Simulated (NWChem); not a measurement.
```csv
,SMILES,formula,geometry optimised at
A,[SiH3]/C=C\Cl,C2H5ClSi,PBE0/def2-SVP
B,[SiH2]1C=COC1,C3H6OSi,PBE0/def2-SVP
C,[NH]=[Mo]([F])(=[S])[Cl],MoNHSClF,PBE0/def2-SVP
D,c1cc2sccc2s1,C6H4S2,B3LYP/6-31G* (spherical d)
```

Question: Rank by dipole moment, lowest first, as NWChem gives it at M06/def2-SVP; def2 core potentials past Kr. Flexible species stand in one conformer each, which need not be the lowest.

Answer: D (0.00 D), B (0.38 D), A (1.21 D), C (2.09 D)
